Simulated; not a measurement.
DFT, PBE, plane waves, the program's default PAW files: Ru(0001) slab of 6 layers, 1x1, S adatom, atoms displaced (Ru6S), unrelaxed, 7 atoms. Basis and mesh were picked for this test and aren't claimed converged.

```
Item                                                      Result
------------------------------  --------------------------------
cell                            2.71, 2.71, 22.30 Å; 90, 90, 60°
distance to the nearest atom                      2.08 to 2.70 Å
task                                                single point
k mesh                                                   10×10×1
hamiltonian.xc                                               pbe
kind of files                                                paw
scf.occupations.method                               fermi_dirac
scf.occupations.width                                     0.1 eV
scf.initial_density.chi_scale                                0.1
output.forces                                               true
binding of workers (--pin)                                   off
k-point pools (--kpoint-pools)                                 1
memory maximum (--max-ram)                                  8GiB
accuracy                                        medium (default)
basis.precision                                   auto (default)
basis.xc_grid                                        2 (default)
scf.eigensolver.kind                              auto (default)
scf.convergence.dr2_threshold                    1e-07 (default)
scf.lower_state_search                           light (default)
k-points after symmetry                                       52
bands at the start                                            61
electrons                                                    102
plane waves at Γ                                            2805
cutoff (eV)                                                  420
FFT grid                                               20×20×150
symmetry operations                                            1
```

One run each.

All on 4 threads. Base settings, kept where nothing else is said: scf.mixing.algorithm = auto (default), scf.mixing.preconditioner = auto (default), scf.algorithm = auto (default) (scf.mixing.beta, scf.mixing.ndim, scf.mixing.q_tf not set). The settings tried:…
- the base settings
- scf.mixing.algorithm = broyden, scf.mixing.preconditioner = none
- scf.mixing.algorithm = broyden, scf.mixing.beta = 0.3
- scf.mixing.algorithm = broyden, scf.mixing.beta = 0.1
- scf.mixing.algorithm = anderson, scf.mixing.ndim = 1
- scf.mixing.preconditioner = ldos
- scf.mixing.preconditioner = none
- scf.mixing.preconditioner = kerker_dos
- scf.mixing.algorithm = anderson, scf.mixing.ndim = 4
- scf.mixing.algorithm = broyden
- scf.mixing.algorithm = anderson
- scf.mixing.algorithm = msr1
- scf.mixing.ndim = 4
- scf.algorithm = direct_min
- scf.mixing.algorithm = broyden, scf.mixing.beta = 1
- scf.mixing.algorithm = broyden, scf.mixing.preconditioner = kerker
- scf.mixing.preconditioner = local_kerker
- scf.mixing.algorithm = broyden, scf.mixing.preconditioner = kerker, scf.mixing.q_tf = 1.5 1/Å
- scf.mixing.algorithm = anderson, scf.mixing.ndim = 16
- scf.mixing.algorithm = broyden, scf.mixing.preconditioner = kerker, scf.mixing.q_tf = 0.5 1/Å
- scf.mixing.algorithm = broyden, scf.mixing.beta = 0.7
- scf.mixing.preconditioner = kerker
- scf.mixing.ndim = 16

**Question.** Which settings need the fewest SCF iterations (all cycles of the run, searches included), which the most, and do any fail to converge?

**Answer.** Fewest SCF iterations (all cycles of the run, searches included), with those close behind: scf.algorithm = direct_min (11); scf.mixing.algorithm = broyden, scf.mixing.beta = 0.7 (13); scf.mixing.ndim = 4 (14). Most among those that reach the base run's result: scf.mixing.preconditioner = kerker (52); scf.mixing.preconditioner = kerker_dos (48). No count from: scf.mixing.algorithm = anderson, scf.mixing.ndim = 1 (unfinished when stopped at the time that we allowed, after 32 SCF iterations (all cycles of the run, searches included)). All the others converged.

```tsv
setting	SCF iterations (all cycles of the run, searches included)	applications of H to a band	end
scf.algorithm = direct_min	11	756991	converged
scf.mixing.algorithm = broyden, scf.mixing.beta = 0.7	13	104166	converged
scf.mixing.ndim = 4	14	122661	converged
the base settings	15	125398	converged
scf.mixing.algorithm = msr1	15	125398	converged
scf.mixing.preconditioner = ldos	15	125398	converged
scf.mixing.algorithm = broyden, scf.mixing.beta = 0.3	15	103331	converged
scf.mixing.algorithm = anderson, scf.mixing.ndim = 4	15	166906	converged
scf.mixing.algorithm = anderson, scf.mixing.ndim = 16	15	156783	converged
scf.mixing.ndim = 16	15	123923	converged
scf.mixing.algorithm = broyden	16	169780	converged
scf.mixing.algorithm = anderson	16	170528	converged
scf.mixing.algorithm = broyden, scf.mixing.beta = 1	16	169780	converged
scf.mixing.preconditioner = local_kerker	26	324074	converged
scf.mixing.algorithm = broyden, scf.mixing.preconditioner = kerker, scf.mixing.q_tf = 0.5 1/Å	27	345005	converged
scf.mixing.algorithm = broyden, scf.mixing.preconditioner = none	33	575615	converged
scf.mixing.algorithm = broyden, scf.mixing.preconditioner = kerker, scf.mixing.q_tf = 1.5 1/Å	35	215172	converged
scf.mixing.algorithm = broyden, scf.mixing.beta = 0.1	40	212802	converged
scf.mixing.preconditioner = none	41	550217	converged
scf.mixing.algorithm = broyden, scf.mixing.preconditioner = kerker	42	202518	converged
scf.mixing.preconditioner = kerker_dos	48	215593	converged
scf.mixing.preconditioner = kerker	52	237784	converged
```

An iteration's cost differs between solvers, so these counts don't give the time.

Keys are those of the program.
